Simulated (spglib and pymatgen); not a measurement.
Space group I4/mmm (No. 139); a = 4.328 Å, b = 4.328 Å, c = 10.627 Å, α = 90.00°, β = 90.00°, γ = 90.00°

```csv
atom,site,symmetry,x,y,z
Ca,2a,4/mmm,0.0000,0.0000,0.0000
Ga,4d,-4m2,0.0000,0.5000,0.2500
Ga,4e,4mm,0.0000,0.0000,0.3847
```

**Question.** List all atoms of the conventional cell.

**Answer.** 10 atoms, in fractional coordinates:

```csv
atom,x,y,z
Ca,0.0000,0.0000,0.0000
Ca,0.5000,0.5000,0.5000
Ga,0.0000,0.5000,0.2500
Ga,0.0000,0.5000,0.7500
Ga,0.5000,0.0000,0.2500
Ga,0.5000,0.0000,0.7500
Ga,0.0000,0.0000,0.3847
Ga,0.0000,0.0000,0.6153
Ga,0.5000,0.5000,0.1153
Ga,0.5000,0.5000,0.8847
```

The structure is the DFT-relaxed one (GGA, GGA+U or r2SCAN) of Materials Project entry mp-1976. By spglib and pymatgen, symprec 0.01 Å.
